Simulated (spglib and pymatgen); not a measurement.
## Cd4Te3Se in Pmm2

Space group Pmm2 (No. 25); a = 4.5719 Å, b = 9.1541 Å, c = 6.4310 Å, α = β = γ = 90.00°

```json
[
 {"atom": "Cd", "site": "1a", "symmetry": "mm2", "x": "0.0000", "y": "0.0000", "z": "0.9777"},
 {"atom": "Cd", "site": "2h", "symmetry": "m..", "x": "0.5000", "y": "0.2375", "z": "0.5090"},
 {"atom": "Cd", "site": "1b", "symmetry": "mm2", "x": "0.0000", "y": "0.5000", "z": "0.0060"},
 {"atom": "Te", "site": "2g", "symmetry": "m..", "x": "0.0000", "y": "0.2433", "z": "0.2498"},
 {"atom": "Te", "site": "1d", "symmetry": "mm2", "x": "0.5000", "y": "0.5000", "z": "0.7471"},
 {"atom": "Se", "site": "1c", "symmetry": "mm2", "x": "0.5000", "y": "0.0000", "z": "0.7517"}
]
```

All Cd atoms are moved by 0.15 Å along [001], the rest is kept.

Problem. Which space group has the crystal after this change?

Solution. Orthorhombic, point group mm2 (order 4, from 4), Pearson symbol oP8. Geometry alone; nothing is said of energy. Sites in one of the equivalent settings:

Space group Pmm2 (No. 25); a = 4.572 Å, b = 9.154 Å, c = 6.431 Å, α = β = γ = 90.00°

| atom | site | symmetry | x | y | z |
|---|---|---|---|---|---|
| Cd | 1a | mm2 | 0.0000 | 0.0000 | 0.0010 |
| Cd | 2h | m.. | 0.5000 | 0.2375 | 0.5323 |
| Cd | 1b | mm2 | 0.0000 | 0.5000 | 0.0293 |
| Te | 2g | m.. | 0.0000 | 0.2433 | 0.2498 |
| Te | 1d | mm2 | 0.5000 | 0.5000 | 0.7471 |
| Se | 1c | mm2 | 0.5000 | 0.0000 | 0.7517 |

Structure: Materials Project mp-1226783, relaxed with DFT. Analysis: spglib and pymatgen, 0.01 Å.
